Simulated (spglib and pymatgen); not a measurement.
# GdZnAsO in P4/nmm

Space group P4/nmm, origin choice 1 (No. 129); a = 4.0023 Å, b = 4.0023 Å, c = 9.0211 Å, α = 90.00°, β = 90.00°, γ = 90.00°

```
atom  site  symmetry       x       y       z
----  ----  --------  ------  ------  ------
Gd      2c       4mm  0.5000  0.0000  0.1258
Zn      2b      -4m2  0.5000  0.5000  0.5000
As      2c       4mm  0.0000  0.5000  0.3217
O       2a      -4m2  0.0000  0.0000  0.0000
```

The cell is strained by +2 % along [100]; perpendicular directions and fractional coordinates are kept.

Task: Give the symmetry of the changed crystal and its independent sites.

Result: Orthorhombic, point group mmm (order 8, from 16), Pearson symbol oP8. Geometry alone; nothing is said of energy. Sites in one of the equivalent settings:

Space group Pmmn, origin choice 1 (No. 59); a = 4.0023 Å, b = 4.0824 Å, c = 9.0211 Å, α = β = γ = 90.00°

```tsv
atom	site	symmetry	x	y	z
Gd	2b	mm2	0.5000	0.0000	0.1258
Zn	2a	mm2	0.5000	0.5000	0.5000
As	2b	mm2	0.0000	0.5000	0.3217
O	2a	mm2	0.0000	0.0000	0.0000
```

Coordinates from mp-1078542 of the Materials Project (computed, not measured). (spglib and pymatgen; tolerance 0.01 Å.)
